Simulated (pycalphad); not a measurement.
All values are pycalphad results on the COST 507 light-alloy database (1999) (1 atm), not direct measurements. The data set is of 1999 and partly superseded. Kinetics are ignored, which matters at the lower temperatures.

Molar enthalpy of Ta-1.082Ti (wt.%) in equilibrium (SER reference):

| T (K) | H (kJ/mol) | phases |
|---|---|---|
| 3500 | 139.96 | LIQUID |
| 3350 | 133.69 | LIQUID |
| 3275 | 130.54 | LIQUID |
| 3200 | 108.62 | BCC_A2 + LIQUID |
| 3125 | 88.83 | BCC_A2 |
| 3050 | 85.74 | BCC_A2 |
| 2900 | 79.80 | BCC_A2 |
| 2750 | 74.15 | BCC_A2 |
| 2600 | 68.76 | BCC_A2 |
| 2450 | 63.56 | BCC_A2 |
| 2300 | 58.53 | BCC_A2 |
| 2150 | 53.64 | BCC_A2 |
| 2000 | 48.89 | BCC_A2 |
| 1850 | 44.25 | BCC_A2 |
| 1700 | 39.71 | BCC_A2 |
| 1550 | 35.24 | BCC_A2 |
| 1400 | 30.84 | BCC_A2 |
| 1250 | 26.49 | BCC_A2 |
| 1100 | 22.21 | BCC_A2 |
| 950 | 17.99 | BCC_A2 |
| 800 | 13.85 | BCC_A2 |
| 650 | 9.80 | BCC_A2 |
| 500 | 5.83 | BCC_A2 |

Cooling from 3275 K to 3125 K, across the freezing range, releases 41.7 kJ/mol, or 237 J/g. The slope is 42 J/(mol K) in the liquid and 41 J/(mol K) just below the solidus, where it includes any heat of precipitation. Liquidus 3228 K, solidus 3144 K. Changes were sought between steps of 75 K, so a narrower field can be missed.

BCC_A2 is bcc.
